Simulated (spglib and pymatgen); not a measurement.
**YIr3 structure problem**

Given:

```yaml
crystal:
  lattice:
    - [2.64212, 1.52543, 8.74621]
    - [-2.64212, 1.52543, 8.74621]
    - [0.00000, -3.05086, 8.74621]
  atoms:
    - { symbol: Y, position: [0.86082, 0.86082, 0.86082] }
    - { symbol: Y, position: [0.13918, 0.13918, 0.13918] }
    - { symbol: Y, position: [0.00000, 0.00000, 0.00000] }
    - { symbol: Ir, position: [0.91639, 0.41916, 0.41916] }
    - { symbol: Ir, position: [0.08361, 0.58084, 0.58084] }
    - { symbol: Ir, position: [0.41916, 0.91639, 0.41916] }
    - { symbol: Ir, position: [0.58083, 0.08361, 0.58084] }
    - { symbol: Ir, position: [0.41916, 0.41916, 0.91639] }
    - { symbol: Ir, position: [0.58083, 0.58083, 0.08361] }
    - { symbol: Ir, position: [0.66760, 0.66760, 0.66760] }
    - { symbol: Ir, position: [0.33240, 0.33240, 0.33240] }
    - { symbol: Ir, position: [0.50000, 0.50000, 0.50000] }
```

Question: Find the space group, the conventional cell and the occupied Wyckoff positions.

Answer: Trigonal, point group -3m, Pearson symbol hR12; the primitive cell holds 12 atoms. Sites, in one of the equivalent choices of origin:

Space group R-3m, hexagonal axes (No. 166); a = 5.2842 Å, b = 5.2842 Å, c = 26.2386 Å, α = 90.00°, β = 90.00°, γ = 120.00°

```
atom  site  symmetry       x       y       z
----  ----  --------  ------  ------  ------
Y       6c        3m  0.0000  0.0000  0.1392
Y       3a       -3m  0.0000  0.0000  0.0000
Ir     18h        .m  0.0019  0.5009  0.0818
Ir      6c        3m  0.0000  0.0000  0.3324
Ir      3b       -3m  0.0000  0.0000  0.5000
```

Coordinates from mp-1095497 of the Materials Project (computed, not measured). Worked out with spglib and pymatgen to 0.01 Å.
